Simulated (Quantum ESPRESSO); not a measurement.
# Quadrupole interaction in Cs2LiInCl6

```xyz
10
Lattice="0.0000 5.2468 5.2468 5.2468 0.0000 5.2468 5.2468 5.2468 0.0000" Properties=species:S:1:pos:R:3 pbc="T T T"
Cs     7.8702     7.8702     7.8702
Cs     2.6234     2.6234     2.6234
Li     5.2468     5.2468     5.2468
In     0.0000     0.0000     0.0000
Cl     2.5645     5.2468     5.2468
Cl     7.9290     5.2468     5.2468
Cl     5.2468     2.5645     5.2468
Cl     5.2468     7.9290     5.2468
Cl     5.2468     5.2468     2.5645
Cl     5.2468     5.2468     7.9290
```
Geometry: a computed entry of the Materials Project; it was not checked against measured cells. It is Cs2LiInCl6 in Fm-3m; whether this form has been observed was not checked. Stability against distortions was not tested.

Computed: field gradients by the PAW reconstruction of the field gradient on a scalar-relativistic PBE ground state (a modified build of Quantum ESPRESSO, JTH datasets), 25 Ha, k-mesh 4×4×4 through Γ.

| site | site symmetry | Vzz (a.u.) | η_Q | ∣C_Q∣ (MHz) |
|---|---|---|---|---|
| Cs (atoms 1, 2) | -43m | 0 | – | 0 (¹³³Cs) |
| Li (atom 3) | m-3m | 0 | – | 0 (⁷Li) |
| In (atom 4) | m-3m | 0 | – | 0 (¹¹⁵In) |
| Cl (atoms 5, 6, 7, 8, 9, 10) | 4mm | 1.400 | 0.00 | 26.9 (³⁵Cl) |

Quadrupole moments taken as inputs (sizes, barn, from the tables of PySCF and pymatgen): ¹³³Cs 0.00343, ⁷Li 0.0401, ¹¹⁵In 0.77, ³⁵Cl 0.0817.

Convention: |Vzz| is the largest principal value, η_Q = (Vxx − Vyy)/Vzz, |C_Q| = |eQVzz/h|. Cores are frozen. Against all-electron runs on small test molecules, this scheme's |Vzz| missed by −3 to −9 % on Cl. The structure is static (0 K, no zero-point motion).
